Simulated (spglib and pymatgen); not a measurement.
Space group Pnma (No. 62); a = 18.565 Å, b = 3.760 Å, c = 6.574 Å, α = β = γ = 90.00°

```
atom  site  symmetry       x       y       z
----  ----  --------  ------  ------  ------
Dy      4c       .m.  0.3559  0.2500  0.1233
Si      4c       .m.  0.0857  0.2500  0.9201
Si      4c       .m.  0.0740  0.2500  0.3440
Si      4c       .m.  0.2371  0.7500  0.1230
Ni      4c       .m.  0.2063  0.2500  0.9318
Ni      4c       .m.  0.4849  0.2500  0.3846
Ni      4c       .m.  0.1995  0.2500  0.3160
Ni      4c       .m.  0.1150  0.7500  0.1439
Ni      4c       .m.  0.0053  0.2500  0.6339
```

Primitive lattice vectors (Å):
```
18.5651   0.0000   0.0000
 0.0000   3.7596   0.0000
 0.0000   0.0000   6.5736
```

Give the reciprocal lattice vectors (with 2π) and the volume of the Brillouin zone.

rows in 1/Å:
```
0.3384  0.0000  0.0000
0.0000  1.6712  0.0000
0.0000  0.0000  0.9558
```

Zone volume 0.5406 Å⁻³.

How many irreducible k-points remain of a Γ-centred 2×10×6 mesh, with time reversal?

48 of 120.

Coordinates from mp-1213227 of the Materials Project (computed, not measured). Analysis: spglib and pymatgen, 0.01 Å.
